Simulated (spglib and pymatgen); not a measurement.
Space group P-62m (No. 189); a = 5.820 Å, b = 5.820 Å, c = 3.336 Å, α = 90.00°, β = 90.00°, γ = 120.00°

```tsv
atom	site	symmetry	x	y	z
Ni	3g	m2m	0.3997	0.3997	0.5000
Ni	3f	m2m	0.0000	0.2598	0.0000
P	2c	-6..	0.3333	0.6667	0.0000
P	1b	-62m	0.0000	0.0000	0.5000
```

**Question.** Which lines does a powder of this crystal give with Ag Kα radiation (λ = 0.560885 Å)?

**Answer.** Simulated powder pattern, Ag Kα, λ = 0.560885 Å (kinematic, ideal powder, no thermal factors, no anomalous dispersion; the 30 strongest lines at most, above 1 %, up to 2θ = 30°):

| 2θ (°) | d (Å) | I/Imax (%) | hkl |
|---|---|---|---|
| 6.38 | 5.040 | 1.5 | (1 0 -1 0) |
| 11.06 | 2.910 | 5.7 | (1 1 -2 0) |
| 11.57 | 2.782 | 3.1 | (1 0 -1 1) |
| 12.78 | 2.520 | 1.6 | (2 0 -2 0) |
| 14.70 | 2.193 | 100 | (1 1 -2 1) |
| 16.03 | 2.011 | 52 | (2 0 -2 1) |
| 16.93 | 1.905 | 40 | (2 1 -3 0) |
| 19.22 | 1.680 | 24 | (3 0 -3 0) |
| 19.36 | 1.668 | 22 | (0002) |
| 19.52 | 1.654 | 13 | (2 1 -3 1) |
| 22.35 | 1.447 | 1.6 | (1 1 -2 2) |
| 23.15 | 1.398 | 7.5 | (3 1 -4 0) |
| 24.28 | 1.334 | 3.9 | (2 2 -4 1) |
| 25.13 | 1.289 | 11 | (3 1 -4 1) |
| 25.72 | 1.260 | 2.5 | (4 0 -4 0) |
| 25.83 | 1.255 | 21 | (2 1 -3 2) |
| 27.41 | 1.184 | 15 | (3 0 -3 2) |
| 27.53 | 1.179 | 4.9 | (4 0 -4 1) |
| 28.07 | 1.156 | 3.1 | (3 2 -5 0) |
| 29.55 | 1.100 | 1.3 | (4 1 -5 0) |
| 29.75 | 1.092 | 20 | (3 2 -5 1) |

Structure: Materials Project mp-21167, relaxed with DFT. Worked out with spglib and pymatgen to 0.01 Å.
